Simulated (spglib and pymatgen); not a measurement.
**Sm$_{3}$Zn$_{11}$: one structure**

```
CELL_PARAMETERS angstrom
     -2.22121     4.49074     6.53547
      2.22121    -4.49074     6.53547
      2.22121     4.49074    -6.53547
ATOMIC_POSITIONS crystal
  Sm 0.00000 0.00000 0.00000
  Sm 0.30001 0.30001 0.00000
  Sm 0.69999 0.69999 0.00000
  Zn 0.50000 0.00000 0.50000
  Zn 0.30767 0.50000 0.80767
  Zn 0.69233 0.50000 0.19233
  Zn 0.97813 0.33936 0.63877
  Zn 0.02187 0.66064 0.36123
  Zn 0.70059 0.33936 0.36123
  Zn 0.29941 0.66064 0.63877
  Zn 0.85990 0.13839 0.72151
  Zn 0.14010 0.86161 0.27849
  Zn 0.41688 0.13839 0.27849
  Zn 0.58312 0.86161 0.72151
```

Task: Compute the reciprocal basis b1, b2, b3 (a_i·b_j = 2π δ_ij).

Result: rows in 1/Å:
```
0.0000  0.6996  0.4807
1.4144  0.0000  0.4807
1.4144  0.6996  0.0000
```

Zone volume 0.9513 Å⁻³.

Task: How many irreducible k-points remain of a Γ-centred 12×12×12 mesh, with time reversal?

Result: 280 of 1728.

The structure is the DFT-relaxed one (GGA, GGA+U or r2SCAN) of Materials Project entry mp-1103573. Worked out with spglib and pymatgen to 0.01 Å.
